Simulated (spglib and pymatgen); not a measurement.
Space group P4/nmm, origin choice 1 (No. 129); a = b = 4.123 Å, c = 8.534 Å, α = β = γ = 90.00°

```
atom  site  symmetry       x       y       z
----  ----  --------  ------  ------  ------
Hf      2c       4mm  0.5000  0.0000  0.2653
Sb      2c       4mm  0.0000  0.5000  0.3819
Sb      2a      -4m2  0.0000  0.0000  0.0000
```

Which lines does a powder of this crystal give with Fe Kα radiation (λ = 1.93735 Å)?

Simulated powder pattern, Fe Kα, λ = 1.93735 Å (kinematic, ideal powder, no thermal factors, no anomalous dispersion; the 30 strongest lines at most, above 1 %, up to 2θ = 90°):

```csv
2θ (°),I/Imax (%),hkl
13.04,1.6,(001)
26.24,2.3,(002)
30.25,35,(101)
38.14,17,(102)
38.81,33,(110)
39.82,30,(003)
41.11,93,(111)
47.46,100,(112)
48.88,81,(103)
54.01,6.0,(004)
56.05,67,(200)
61.49,4.6,(104)
62.91,1.3,(202)
65.02,10.0,(211)
68.47,2.0,(114)
69.16,1.9,(005)
69.82,5.8,(212)
70.94,23,(203)
75.80,17,(105)
77.52,45,(213)
81.60,8.1,(204)
82.24,2.9,(115)
83.28,23,(220)
87.95,3.8,(214)
```

Structure: Materials Project mp-1018717, relaxed with DFT. Analysis: spglib and pymatgen, 0.01 Å.
